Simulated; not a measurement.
## Quick settings and what they miss: Al3Cu (P1, 4 atoms in the cell)

Self-consistent single point.

```
CELL_PARAMETERS angstrom
      3.92415     0.00000     0.00000
      0.00000     3.92415     0.00000
      0.00000     0.00000     3.92415
ATOMIC_POSITIONS crystal
  Al 0.99747 0.49647 0.50655
  Al 0.52042 0.01418 0.50082
  Al 0.51709 0.50846 0.02026
  Cu 0.96501 0.98088 0.97236
```

Computed with PBEsol, harder PAW files (source: dft) made with PBE (plane waves).

Base settings: basis.ecutwfc = 900 eV; kpoints.mp_grid.grid = 6 6 6; kpoints.mp_grid.shift = 0.5 0.5 0.5; hamiltonian.xc = pbesol; hamiltonian.pseudopotentials = {kind: paw, source: dft}; scf.occupations.method = fermi_dirac; scf.occupations.width = 0.1 eV.

Tight run (finer mesh or higher cutoff; not a proven limit): basis.ecutwfc: 900 eV → 1260 eV; kpoints.mp_grid.grid: 6 6 6 → 9 9 9; scf.convergence.dr2_threshold: default (1e-07 eV) → 1e-09 eV. It gave Fermi level (on the code's own zero) 11.63 eV; pressure -0.85 GPa; largest force (vector length) 0.652 eV/Å.

Quick runs, as changes from the base:
- A: the base itself
- B: kpoints.mp_grid.grid: 6 6 6 → 4 4 4; scf.occupations.method: fermi_dirac → cold; scf.occupations.width: 0.1 eV → 0.5 eV
- C: basis.ecutwfc: 900 eV → 630 eV; kpoints.mp_grid.grid: 6 6 6 → 8 8 8; scf.occupations.method: fermi_dirac → gaussian; scf.occupations.width: 0.1 eV → 0.272 eV; scf.convergence.dr2_threshold: default (1e-07 eV) → 0.0001 eV
- D: basis.ecutwfc: 900 eV → 540 eV; kpoints.mp_grid.grid: 6 6 6 → 3 3 3; scf.convergence.dr2_threshold: default (1e-07 eV) → 0.001 eV
- E: basis.ecutwfc: 900 eV → 720 eV
- F: basis.ecutwfc: 900 eV → 630 eV; kpoints.mp_grid.grid: 6 6 6 → 4 4 4

Energies are extrapolated to zero smearing width, which holds to low order in the width alone.

The count of work is k-points × plane waves × bands × iterations; it is no time. 

Pressures in the table are the program's without its Pulay estimate, at a fixed set of plane waves; the tight run's value above holds the estimate.

The starting cell comes from a database of computed structures (which also holds hypothetical and non-ambient phases and stackings), without a prior relaxation at this level. Its atoms were displaced at random from the sites of space group no. 221. Spin polarisation is off.

```
run  energy less tight (meV/atom)  pressure less tight (GPa)  largest miss in a force vector (eV/Å)  count of work / tight
---  ----------------------------  -------------------------  -------------------------------------  ---------------------
A                            -3.1                       0.24                                  0.031                   0.17
B                           -18.5                       0.27                                  0.047                  0.049
C                            21.3                      -2.18                                  0.010                   0.18
D                            82.1                     -16.36                                  0.147                 0.0070
E                            -2.1                       0.08                                  0.031                   0.12
F                             6.4                      -2.13                                  0.074                  0.028
```

Among the runs at the tight run's level, the energy misses run from 2.1 to 82.1 meV/atom.

Keys are those of the program.
